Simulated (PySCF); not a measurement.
Gas-phase reaction: 4 Ga(CH3)3.NH3 → GaH3.NH3 + 3 Ga(CH3)2NH2 + 3 C2H6

Method: PySCF energies plus ideal-gas RRHO corrections (1 bar). † marks an energy on the PBE0/def2-TZVP geometry and frequencies. All species are closed-shell singlets. B3LYP is the form with VWN-RPA correlation. Ga: all electrons, no relativistic terms. Adducts (Ga(CH3)3.NH3, GaH3.NH3) have no counterpoise correction, and HF, PBE, BLYP, B3LYP and PBE0 lack dispersion. GaH3.NH3, Ga(CH3)2NH2: computed as isolated molecules; such fragments, hydroxides, amides, oligomers or adducts are transient or little studied in the gas.

B3LYP/def2-TZVP† gives ΔH°(298 K) = 21 kJ.

Problem. What do ωB97M-V/def2-TZVP†, PBE0/def2-SVP†, r2SCAN/def2-TZVP† give?

Solution. ωB97M-V/def2-TZVP†: 106 kJ; PBE0/def2-SVP†: 87 kJ; r2SCAN/def2-TZVP†: 96 kJ. For scale, ΔH°(298 K) is 21 kJ at this level, 106 kJ at ωB97M-V/def2-TZVP†, and runs from -13 to 145 kJ over the 17 levels computed.
